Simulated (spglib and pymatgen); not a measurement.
## KNaCl2 structure problem

KNaCl2: trigonal, a = 4.1726 Å, b = 4.1726 Å, c = 20.8485 Å, α = 90.00°, β = 90.00°, γ = 120.00°.

**Question.** Give the spacings of the planes (223) and (2 1 -1) and the angle between them.

**Answer.** d(223) = 1.032 Å, d(2 1 -1) = 1.363 Å, angle between normals 16.4°; both lie in the zone [-5 8 -2].

**Question.** Give the spacings of the planes (301) and (0 -1 3) and the angle between them.

**Answer.** d(301) = 1.203 Å, d(0 -1 3) = 3.206 Å, angle between normals 114.6°; both lie in the zone [1 -9 -3].

**Question.** Compute d for (2 1 -1) and (1 -1 1) and their interplanar angle.

**Answer.** d(2 1 -1) = 1.363 Å, d(1 -1 1) = 3.561 Å, angle between normals 79.9°; both lie in the zone [0 -1 -1].

Coordinates from mp-1223313 of the Materials Project (computed, not measured). Analysis: spglib and pymatgen, 0.01 Å.
